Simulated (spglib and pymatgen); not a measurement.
The cell below is in an arbitrary setting: basis, origin, orientation and order of atoms are not standard.

```xyz
8
Lattice="9.8759 4.6254 4.3889 4.0529 5.3552 0.9796 -6.5838 -4.2729 3.5748" Properties=species:S:1:pos:R:3 pbc="T T T"
Eu    -0.7085    -0.0536     5.2253
Eu     1.3178     3.2185     2.4647
In    -0.7767     0.6021     1.9225
In     4.1407     2.2175     7.3803
In     1.3860     2.5628     5.7674
In     4.2088     2.7510     4.1823
In     6.3443     5.5727     4.6985
In     6.2762     5.0392     7.8965
```

Question: What is the symmetry of this crystal? Give space group, standard cell and sites.

Answer: Hexagonal, point group 6/mmm, Pearson symbol hP8; the primitive cell holds 8 atoms. Sites, in one of the equivalent choices of origin:

Space group P6₃/mmc (No. 194); a = 6.787 Å, b = 6.787 Å, c = 5.322 Å, α = 90.00°, β = 90.00°, γ = 120.00°

```tsv
atom	site	symmetry	x	y	z
Eu	2d	-6m2	0.6667	0.3333	0.2500
In	6h	mm2	0.1577	0.3154	0.2500
```

Coordinates from mp-1184466 of the Materials Project (computed, not measured). Analysis: spglib and pymatgen, 0.01 Å.
